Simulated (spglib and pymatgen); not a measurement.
```yaml
crystal:
  lattice:
    - [0.00000, 4.81064, 4.81064]
    - [4.81064, 0.00000, 4.81064]
    - [4.81064, 4.81064, 0.00000]
  atoms:
    - { symbol: K, position: [0.50000, 0.50000, 0.50000] }
    - { symbol: Cs, position: [0.75000, 0.75000, 0.75000] }
    - { symbol: Cs, position: [0.25000, 0.25000, 0.25000] }
    - { symbol: Y, position: [0.00000, 0.00000, 0.00000] }
    - { symbol: F, position: [0.77180, 0.22820, 0.22820] }
    - { symbol: F, position: [0.22820, 0.77180, 0.77180] }
    - { symbol: F, position: [0.22820, 0.77180, 0.22820] }
    - { symbol: F, position: [0.77180, 0.22820, 0.77180] }
    - { symbol: F, position: [0.22820, 0.22820, 0.77180] }
    - { symbol: F, position: [0.77180, 0.77180, 0.22820] }
```

### Question
Compute the reciprocal basis b1, b2, b3 (a_i·b_j = 2π δ_ij).

### Answer
rows in 1/Å:
```
-0.6531   0.6531   0.6531
 0.6531  -0.6531   0.6531
 0.6531   0.6531  -0.6531
```

Zone volume 1.114 Å⁻³.

### Question
How many irreducible k-points remain of a Γ-centred 4×4×4 mesh, with time reversal?

### Answer
8 of 64.

### Question
Which high-symmetry points and path would a band plot use?

### Answer
One answer among several that fit: the path of Hinuma et al. (seekpath, lattice type cF2): Γ–X, X–U, K–Γ, Γ–L, L–W, W–X.

```csv
point,k1,k2,k3
Γ,0.0000,0.0000,0.0000
X,0.5000,0.0000,0.5000
U,0.6250,0.2500,0.6250
K,0.3750,0.3750,0.7500
L,0.5000,0.5000,0.5000
W,0.5000,0.2500,0.7500
```

Structure: Materials Project mp-6059, relaxed with DFT. Analysis: spglib and pymatgen, 0.01 Å.
